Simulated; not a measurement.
Some atoms of an NVE trajectory of MgSe (rock salt), cell Mg32Se32, with the crystal as the starting point [in the run: it stayed crystalline; mean temperature 1522 K (target 1440 K); density 3.67 g/cm³, volume +15 % from the start crystal's; mean pressure 0.5 GPa against a target of 0]; time step 2.0 fs, velocity Verlet. Computed with PBE, large-core Se (plane waves, PAW). On the run's last frame a denser k-mesh moved the forces by 0.029 eV/Å rms, the static pressure by -0.18 GPa and the free energy by -18 meV/atom, which is about how far such values are converged.

```json
[
 {"atom": "Mg18", "mass (u)": "24.305", "x y z (Å)": "0.43629 9.14592 2.67947", "v (Å/fs)": "-0.007938 0.008560 -0.002179", "F (eV/Å)": "-0.5954 -0.8184 -0.6873"},
 {"atom": "Se24", "mass (u)": "78.971", "x y z (Å)": "-0.20416 9.12014 -0.36319", "v (Å/fs)": "0.001879 -0.006132 0.000990", "F (eV/Å)": "0.2595 -0.6208 0.4177"},
 {"atom": "Mg57", "mass (u)": "24.305", "x y z (Å)": "6.14255 5.77264 5.64303", "v (Å/fs)": "0.007653 -0.003254 -0.002734", "F (eV/Å)": "-0.6665 0.5042 -0.8827"},
 {"atom": "Se63", "mass (u)": "78.971", "x y z (Å)": "5.90441 6.38072 8.12256", "v (Å/fs)": "-0.002432 0.000582 0.005804", "F (eV/Å)": "-0.0617 -0.0422 1.1970"}
]
```

**Question.** Give their positions one step later.

**Answer.** x' = x + vΔt + FΔt²/(2m), with 1 eV/(Å·u) = 0.0096485 Å/fs².
| atom | x' y' z' (Å) |
|---|---|
| Mg18 | 0.41994 9.16239 2.67457 |
| Se24 | -0.20034 9.10772 -0.36111 |
| Mg57 | 6.15733 5.76653 5.63686 |
| Se63 | 5.89953 6.38188 8.13446 |
